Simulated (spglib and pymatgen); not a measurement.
Space group P4/nmm, origin choice 1 (No. 129); a = 3.4839 Å, b = 3.4839 Å, c = 6.3205 Å, α = 90.00°, β = 90.00°, γ = 90.00°

```csv
atom,site,symmetry,x,y,z
Hf,2c,4mm,0.5000,0.0000,0.1484
Au,2c,4mm,0.0000,0.5000,0.3714
```

Decompose the zone-centre vibrations into irreducible representations and say which are IR or Raman active.

Point group 4/mmm, 4 atoms in the primitive cell, 12 modes. Γ = 2A1g + 2Eg + 2A2u + 2Eu. Acoustic: A2u + Eu. IR active: A2u + Eu. Raman active: 2A1g + 2Eg. Silent: none. (Labels as in phonopy's character tables, standard setting.)

Structure: Materials Project mp-1007755, relaxed with DFT. Analysis: spglib and pymatgen, 0.01 Å.
